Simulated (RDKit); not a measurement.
Input for RDKit: MMFF94 on C4H8O (SMILES C=COCC).

```python
from rdkit import Chem
from rdkit.Chem import AllChem, rdDetermineBonds

blocks = [
'''13

C     2.13211608   -0.36499670    0.61984444
C     1.58519276    0.37152576   -0.34537010
O     0.27499057    0.54231278   -0.62748692
C    -0.66771133   -0.14099542    0.19650127
C    -2.05508346    0.19562378   -0.30017806
H     3.20794254   -0.39127227    0.70664463
H     1.55944295   -0.94361927    1.32864313
H     2.19072955    0.94044239   -1.04044426
H    -0.53078659    0.17363829    1.23674568
H    -0.47715824   -1.21838384    0.14369003
H    -2.18142160   -0.12117464   -1.33599651
H    -2.80322345   -0.31280637    0.31034040
H    -2.23502975    1.26970552   -0.24346315
''',
]
mol = None
for b in blocks:
    f = Chem.MolFromXYZBlock(b)
    rdDetermineBonds.DetermineBonds(f, charge=0)
    mol = f if mol is None else Chem.CombineMols(mol, f)
Chem.SanitizeMol(mol)
print(Chem.MolToSmiles(Chem.RemoveHs(mol)))
ff = AllChem.MMFFGetMoleculeForceField(mol, AllChem.MMFFGetMoleculeProperties(mol), nonBondedThresh=100.0, ignoreInterfragInteractions=False)
e = ff.CalcEnergy()
print(f'MMFF94 energy {e:.6f} kcal/mol')
```

The log:

```
C=COCC
MMFF94 energy 5.683873 kcal/mol
```

The run finished.

Cost: around 0.05 core-seconds (rough).
